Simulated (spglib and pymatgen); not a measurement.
A powder of W₂Se₃S is trigonal.

Simulated powder pattern, Mo Kα, λ = 0.71073 Å (kinematic, ideal powder, no thermal factors, no anomalous dispersion; the 18 strongest lines at most, above 1 %, up to 2θ = 45°):

```json
[
 {"2θ (°)": "2.18", "I/Imax (%)": "100"},
 {"2θ (°)": "3.26", "I/Imax (%)": "16"},
 {"2θ (°)": "5.44", "I/Imax (%)": "58"},
 {"2θ (°)": "6.53", "I/Imax (%)": "13"},
 {"2θ (°)": "14.35", "I/Imax (%)": "14"},
 {"2θ (°)": "14.72", "I/Imax (%)": "6.5"},
 {"2θ (°)": "15.35", "I/Imax (%)": "8.8"},
 {"2θ (°)": "16.81", "I/Imax (%)": "40"},
 {"2θ (°)": "18.05", "I/Imax (%)": "5.2"},
 {"2θ (°)": "20.22", "I/Imax (%)": "26"},
 {"2θ (°)": "21.01", "I/Imax (%)": "9.0"},
 {"2θ (°)": "24.98", "I/Imax (%)": "13"},
 {"2θ (°)": "25.59", "I/Imax (%)": "8.5"},
 {"2θ (°)": "30.26", "I/Imax (%)": "7.9"},
 {"2θ (°)": "32.35", "I/Imax (%)": "6.7"},
 {"2θ (°)": "34.21", "I/Imax (%)": "7.9"},
 {"2θ (°)": "39.63", "I/Imax (%)": "6.6"},
 {"2θ (°)": "41.30", "I/Imax (%)": "6.0"}
]
```

### Question
What lattice and cell parameters give these lines?

### Answer
Centring P, a = b = 3.2861 Å, c = 37.4474 Å, α = β = 90.00°, γ = 120.00°. Lines: 2.18° (0002), 3.26° (0003), 5.44° (0005), 6.53° (0006), 14.35° (1 0 -1 0), 14.72° (1 0 -1 3)+(0 1 -1 3), 15.35° (1 0 -1 5)+(0 1 -1 5), 16.81° (1 0 -1 8)+(0 1 -1 8), 18.05° (1 0 -1 10)+(0 1 -1 10), 20.22° (0 1 -1 13)+(1 0 -1 13), 21.01° (1 0 -1 14)+(0 1 -1 14), 24.98° (1 1 -2 0), 25.59° (1 1 -2 5), 30.26° (0 2 -2 8)+(2 0 -2 8), 32.35° (2 0 -2 13)+(0 2 -2 13), 34.21° (1 1 -2 21), 39.63° (2 1 -3 8)+(1 2 -3 8), 41.30° (1 2 -3 13)+(2 1 -3 13). The structure behind the pattern has space group P3m1 (No. 156); the lines alone need not fix it.

The structure is the DFT-relaxed one (GGA, GGA+U or r2SCAN) of Materials Project entry mp-1028686. Worked out with spglib and pymatgen to 0.01 Å.
